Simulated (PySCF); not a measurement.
Gas-phase reaction: 2 C2H6 + CH3OCH3 → 2 C3H8 + H2O

Method: PySCF energies plus ideal-gas RRHO corrections (1 bar). 'Table' is the NASA 1993 thermochemical table (part measured, part estimated). † marks an energy on the PBE0/def2-TZVP geometry and frequencies; other levels use their own. 6-31G* has spherical d functions here. All species are closed-shell singlets. B3LYP is the form with VWN-RPA correlation.

Levels: a) PBE0/def2-QZVP†; b) B3LYP/6-31G*; c) HF/def2-TZVP†.

### Question
Order the levels by the distance of their ΔH°(298 K) from the table for this reaction, closest first.

### Answer
a (+9 kJ), c (+33 kJ), b (+69 kJ)

The table gives -99 kJ. The order holds for this reaction alone, and for the 1993 entries, some of which have been revised since.
